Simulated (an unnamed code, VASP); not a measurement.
**Cross-check of Hf2Ta (Hf2Ta in the C11b ordering) between VASP and the unnamed code**

Aim: how closely do two programs agree when they are given the same cell, functional and k mesh? The cell is generated by rule, not measured, and may not be a known phase. The cell is taken from a series of runs on this material, whose earlier steps may have relaxed, scaled, displaced or heated it; both programs get it as it stands.

Method: plane waves, with VASP 6.6.1 beside it; LDA, in the unnamed code.

The structure was built from a prototype and need not be the compound's stable phase.

## Step 1: Starting point

It takes space group I4/mmm (No. 139, tetragonal). The conventional cell has a = 3.367 Å, b = 3.367 Å, c = 10.229 Å, α = 90.00°, β = 90.00°, γ = 90.00°. Nearest to Ta lie 8 Hf at 2.87 Å. Nearest to Hf lie 4 Ta at 2.87 Å and 5 Hf at 3.05 to 3.20 Å. Farther neighbours are not listed.

## Step 2: unnamed code: zone-centre phonons, LDA

The unnamed code runs on its default PAW (the set named soft_2) files.

Second derivatives magnify differences that forces hide, and they need a tight electronic threshold.

input.yaml

```yaml
crystal:
  lattice:
    - [3.3668473677, 0.0, 1.6141e-06]
    - [0.0, 3.3668473677, 1.6141e-06]
    - [1.6834212318, 1.6834212318, 5.1146079316]
  atoms:
    - { symbol: Ta, position: [0.0, 0.0, 0.0] }
    - { symbol: Hf, position: [0.6565653429, 0.6565653429, 0.6868693142] }
    - { symbol: Hf, position: [0.3434346571, 0.3434346571, 0.3131306858] }
kpoints:
  mp_grid: { grid: [6, 6, 6] }
hamiltonian:
  xc: lda
scf:
  occupations: { method: methfessel_paxton, width: 0.2 }
output:
  eigenvalues: true
phonons:
  method: dfpt
  qmesh: [2, 2, 2]
  temperatures: { t_max: 1000, t_step: 50 }
  qpath:
    path:
      - [[0.0, 0.0, 0.0], [0.5, 0.5, 0.5], [0.5, 0.5, 0.75], [0.5, 0.0, 0.5], [0.0, 0.0, 0.0], [0.0, 0.0, 0.5], [0.44583329, 0.0, 0.72291665]]
      - [[0.55416671, 0.0, 0.27708335], [0.0, 0.0, 0.0]]
      - [[0.5, 0.5, 0.5], [0.55416671, 0.44583329, 0.5]]
      - [[0.44583329, 0.44583329, 0.94583329], [0.0, 0.0, 0.5]]
    npoints: 10
```

Command:

```bash
$ dft run input.yaml --threads 4 --pin off --max-ram 8192MiB --backend cpu --events-out ev --progress --plain --runs-dir out
```

Numbers of over 12 decimals in the logs are rounded to 6 here.

What it wrote:

```text
Engine: dft, aarch64-unknown-linux-gnu
Pseudopotentials: kind: paw
Pseudopotential: Ta, paw, valence charge 13, recommended cutoff 420 eV (normal), Ta.paw
Pseudopotential: Hf, paw, valence charge 26, recommended cutoff 420 eV (normal), Hf.paw
Functional definition: SPW92
  exchange = slater_x
  correlation = pw_c
Crystal: 3 atoms, lattice volume = 57.977 Å³
Basis set: ecut = 420 eV, 1149 PW (Γ), exchange–correlation on 80×80×80 points (8 copies of the dense FFT grid, shifted against one another)
Bands: 39, of which v1, the nominal top of the filled ones, is band 33 counted from 1 (32 counted from 0)
Symmetry: 16 space group operations
k-points: 30 of 216
Non-local potential: Ta, projectors of the file, l = 0: 3, l = 1: 2, l = 2: 2, l = 3: 1
Non-local potential: Hf, projectors of the file, l = 0: 3, l = 1: 2, l = 2: 2, l = 3: 3
PAW form: soft (Blöchl's): semilocal exchange-correlation on the pseudo side does not see the compensation charge
PAW frozen core: Ta, regenerated for the run's functional, and the local potential with it (the file was generated under x = pbe(κ = 0.804, μ = 0.219515), c = pbe(β = 0.066725))
PAW frozen core: Hf, regenerated for the run's functional, and the local potential with it (the file was generated under x = pbe(κ = 0.804, μ = 0.219515), c = pbe(β = 0.066725))
PAW one-centre angular grid: Ta, 590 points (default); XC on 64 Gauss nodes
PAW one-centre angular grid: Hf, 590 points (default); XC on 64 Gauss nodes
Initial density: superposition of atomic densities (neutral atoms: chi_scale 0, normalization atom), corrected by the library's trained network
Initial wavefunctions: pseudopotential atomic-orbital guess
Functional: x = slater, c = lda
SCF iter   1: F=—  HF=-40635.890388 eV  |F-HF|=—  |Δ(HF+E_count)|=         —  Δρ=6.08e-3  dr2=1.78e-2  ethr=1.77e-3  ⟨swp⟩=4.6  Hψ=3887  notcnv=0
preconditioner: auto → Kerker (q_TF=auto, 2.781 Å⁻¹)  [metal: Δε(μ)=0.019 eV  Ē_g=17.847 eV  σ=0.200 eV  W_gap=0.08  n_scr=24 (ndim 8)  ℏωp=37.5 eV  f_vac=0.000  D(μ)=5.09/eV (n_scr^D=62)]
SCF iter   2: F=—  HF=-40635.888159 eV  |F-HF|=—  |Δ(HF+E_count)|=   2.23e-3  S|Δr|=    0.00e0  Δρ=3.66e-3  dr2=5.73e-3  ethr=2.73e-5  ⟨swp⟩=2.6  Hψ=2088  notcnv=0
SCF iter   3: F=—  HF=-40635.887513 eV  |F-HF|=—  |Δ(HF+E_count)|=   6.46e-4  S|Δr|=    0.00e0  Δρ=1.33e-3  dr2=1.14e-3  ethr=8.81e-6  ⟨swp⟩=2.0  Hψ=1663  notcnv=0
SCF iter   4: F=—  HF=-40635.886950 eV  |F-HF|=—  |Δ(HF+E_count)|=   5.62e-4  S|Δr|=    0.00e0  Δρ=4.14e-4  dr2=6.36e-5  ethr=1.75e-6  ⟨swp⟩=2.0  Hψ=2029  notcnv=0
SCF iter   5: F=—  HF=-40635.886919 eV  |F-HF|=—  |Δ(HF+E_count)|=   3.17e-5  S|Δr|=    0.00e0  Δρ=1.44e-4  dr2=7.84e-6  ethr=9.79e-8  ⟨swp⟩=2.0  Hψ=1675  notcnv=0
SCF iter   6: F=—  HF=-40635.886937 eV  |F-HF|=—  |Δ(HF+E_count)|=   1.83e-5  S|Δr|=    0.00e0  Δρ=2.65e-5  dr2=2.35e-7  ethr=1.21e-8  ⟨swp⟩=2.0  Hψ=2035  notcnv=0
SCF iter   7: F=—  HF=-40635.886931 eV  |F-HF|=—  |Δ(HF+E_count)|=   5.92e-6  S|Δr|=    0.00e0  Δρ=3.62e-6  dr2=7.26e-9  ethr=3.62e-10  ⟨swp⟩=2.0  Hψ=2093  notcnv=0
SCF iter   8: F=—  HF=-40635.886931 eV  |F-HF|=—  |Δ(HF+E_count)|=  8.29e-10  S|Δr|=    0.00e0  Δρ=9.64e-7  dr2=5.01e-10  ethr=1.12e-11  ⟨swp⟩=2.1  Hψ=2084  notcnv=0
SCF iter   9: F=—  HF=-40635.886931 eV  |F-HF|=—  |Δ(HF+E_count)|=  6.55e-11  S|Δr|=    0.00e0  Δρ=1.99e-7  dr2=2.67e-11  ethr=1.00e-12  ⟨swp⟩=2.0  Hψ=2082  notcnv=0
SCF iter  10: F=—  HF=-40635.886931 eV  |F-HF|=—  |Δ(HF+E_count)|=  2.18e-11  S|Δr|=    0.00e0  Δρ=7.26e-8  dr2=6.96e-12  ethr=1.00e-12  ⟨swp⟩=8.6  Hψ=6237  notcnv=0
SCF iter  11: F=-40635.886931 eV  HF=-40635.886931 eV  |F-HF|=0.00e0  |Δ(HF+E_count)|=    0.00e0  S|Δr|=    0.00e0  Δρ=2.87e-8  dr2=2.93e-13  ethr=1.00e-12  ⟨swp⟩=5.1  Hψ=4791  notcnv=0
SCF 1 converged in 11 iterations: F = -40635.886931 eV  dr2 = 2.93e-13
  greatest PAW one-centre occupation: 1.000 electrons in one spin orbital (limit 2), on the Ta atom at site 0 (counted from 0), in its partial waves of l = 0
phonons: the bands overlap, so this run is a metal and interpolates without the dipole-dipole term. If the crystal is really an insulator or semiconductor, its LO-TO splitting is missing
NSCF: frozen V_eff on 30 k-points
NSCF: frozen V_eff on 112 k-points
DFPT response loops at q = (0, 0, 0) (fractional): preconditioner auto → Kerker (q_TF=auto, 2.781 Å⁻¹) (partly filled bands, converged f_vac=0.000); β = 1.00, the filter's whole step (`scf.mixing.beta` (0.50) is not read by the response loops under this deck's `scf.mixing.preconditioner`; to damp them name `kerker` or `kerker_dos`, under which they read `scf.mixing.beta`, and type it under 1.00, their step now; both keys bind the ground state too); Broyden in place of MSR1
NSCF: frozen V_eff on 224 k-points
DFPT response loops at q = (0, 0, -0.5) (fractional): mixed as the last ones told, above
NSCF: frozen V_eff on 136 k-points
DFPT response loops at q = (0, -0.5, 0) (fractional): mixed as the last ones told, above
NSCF: frozen V_eff on 224 k-points
DFPT response loops at q = (-0.5, -0.5, 0) (fractional): mixed as the last ones told, above
SCF converged after 11 iterations
Stability not checked: this state was not tested for a lower state beside it, because cold or Methfessel-Paxton smearing, or corrected tetrahedra, fill the levels in a way that the test cannot read (fill_not_monotonic; see scf.lower_state_search)
Free energy (F): -40635.886931 eV
Harris-Foulkes:  -40635.886931 eV  (|F-HF|=0.00e0)
Internal energy: -40635.885715 eV  (E = F + TS)
E sigma→0 (E₀):  -40635.886627 eV
Entropy (-TS):   -0.001216 eV (-0.405 meV/atom)
Fermi energy:    20.698543 eV
--- Per-component energies (eV) ---
  E_band       = 69.710584
  E_kinetic    = 1225.553706
  E_local      = -10706.814976  (includes V_loc(G=0)·N_el)
  E_nonlocal   = -2443.277139
  E_hartree    = 5015.037672
  E_xc         = -814.981643
  E_vxc        = -741.108337  (∫ρ·V_xc dr)
  E_paw        = -21522.773122  (= ΣΔE_a)
  E_vpaw       = 2705.281795  (= ΣTr[D̂ρ^β])
  E_aug_tail   = 0.000165  (compensation charges beyond the density's cutoff)
  E_ewald      = -11393.803766
  E_core_change = 5.173388  (= ΣΔE_core)
  E_smearing   = -0.001216  (= −TS)
  E_closure    = 0.000000  (closes the sum)
  Σ components = -40635.886931   (vs F -40635.886931, Δ=0.00e0)
--- Band table (eV; the first three rows and the last of 30) ---
  k-point 0: bands = [... 29 lower, 18.2857, 19.2165, 21.7883, 21.7918, 21.7918, 23.6486, 23.6486, 23.8876, ... 2 higher]
  k-point 1: bands = [... 29 lower, 18.0092, 19.7758, 21.7573, 21.7573, 21.8828, 22.8289, 22.8289, 24.5942, ... 2 higher]
  k-point 2: bands = [... 29 lower, 17.5718, 20.8506, 21.6981, 21.6981, 22.1204, 22.2522, 22.2522, 23.4952, ... 2 higher]
  k-point 29: bands = [... 29 lower, 19.5661, 19.7121, 19.7228, 20.1173, 21.4986, 22.1720, 24.6845, 25.2090, ... 2 higher]
--- Phonons (Γ-DFPT): 4 representative perturbations + reference (Σ response iterations 14) ---
  ASR residual: 7.796e-6 → 0.000e0 eV/Å²; symmetrization residual: 9.321e-4 eV/Å²
  ASR residual per site (eV/Å²): 7.80e-6 5.26e-6 5.26e-6
  Γ frequencies (cm⁻¹): 0.00 0.00 0.00 104.24 110.15 110.15 129.83 137.94 137.94
--- Phonons (arbitrary-q DFPT): 4 irreducible q on the 2×2×2 mesh ---
  q = [0.0000, 0.0000, 0.0000] (star 1, of the zone-centre solve; hermiticity 1.11e-4, symmetrization 5.56e-5): -0.00 -0.00 0.00 104.24 110.15 110.15 129.83 137.94 137.94
  q = [0.0000, 0.0000, -0.5000] (star 1, 4 solved perturbations in 228 linear systems a pass and spin channel, the states on 112 of 216 k-point pairs; hermiticity 5.31e-4, symmetrization 2.66e-4): 55.09 55.09 67.69 67.69 74.32 91.69 130.91 141.49 141.49
  q = [0.0000, -0.5000, 0.0000] (star 4, 6 solved perturbations on 68 of 216 k-point pairs; hermiticity 8.35e-4, symmetrization 2.07e-5): -66.25 50.29 51.79 85.45 94.00 101.66 104.17 108.90 121.77
  q = [-0.5000, -0.5000, 0.0000] (star 2, 4 solved perturbations in 272 linear systems a pass and spin channel, the states on 112 of 216 k-point pairs; hermiticity 6.40e-4, symmetrization 3.20e-4): -63.83 -40.28 -31.66 -20.37 23.26 87.96 98.02 103.79 104.83
  sum rule: each row above includes the acoustic sum rule's correction from the zone centre's row sums; it moved no ω² by more than (0.11 cm⁻¹)²
  mesh force constants: q→R imaginary residual 3.34e-17; ASR residual 7.796e-6 → 0.000e0 eV/Å²; symmetrization residual 3.553e-15 eV/Å²
  interpolated dispersion: 94 rows × 9 modes
  density of states and harmonic sums: on the 20×20×12 q-mesh, interpolated from the force constants of a 2×2×2 supercell (no non-analytic term)
  largest difference from the sums on the solved wave vectors: F 1.96e-1 eV, S 2.52e-4 and C_V 5.70e-5 eV/K
  zero-point energy: 0.041438 eV/cell   skipped modes (ω ≤ 0): 1250, of them read as no rigid motion or as one in doubt: 1247 (1.225e0 modes/cell left out, lowest -72.92 cm⁻¹)   left out of the sums: 1.36e-1 of the cell's modes: C_V's classical limit lies that fraction below 3 k_B per atom; for a crystal, a wire or a layer, F and S can be off by more, and a phonons.interpolated_qmesh denser along its periods is the remedy for the sampling
```

Wall time 70 s (4 threads of Arm Neoverse V2, shared host); peak memory 0.96 GiB.

The column dr2 measures how far the density is from self-consistency, as an energy; F and HF (Harris–Foulkes) agree once it is small.

[end of part 1 of 2]

[Lines on the potential files, build, host, timing and source positions are cut from VASP's logs without a mark.]

[Logs are printed without paths, hosts, clocks, repeated set-up lines and the standing remarks that a program may print on its own settings, such as how far it seeks lower states.]

[Hosts, paths, dates, database ids (printed as entryN), source tags and the programs' standing remarks are cut or masked in the printed files.]

[VASP runs that did not converge can be left out without a line of their own.]
